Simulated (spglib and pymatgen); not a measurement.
PrVGe₃: one structure

PrVGe3: hexagonal, a = 6.2343 Å, b = 6.2343 Å, c = 5.7736 Å, α = 90.00°, β = 90.00°, γ = 120.00°.

Q: Compute d for (1 -1 1) and (311) and their interplanar angle.

A: d(1 -1 1) = 3.943 Å, d(311) = 1.449 Å, angle between normals 68.4°; both lie in the zone [-1 1 2].

Q: Compute d for (-2 -1 3) and (0 -1 1) and their interplanar angle.

A: d(-2 -1 3) = 1.400 Å, d(0 -1 1) = 3.943 Å, angle between normals 28.9°; both lie in the zone [111].

Q: Compute d for (103) and (2 -1 -1) and their interplanar angle.

A: d(103) = 1.813 Å, d(2 -1 -1) = 2.743 Å, angle between normals 101.0°; both lie in the zone [3 7 -1].

Structure: Materials Project mp-978084, relaxed with DFT. Worked out with spglib and pymatgen to 0.01 Å.
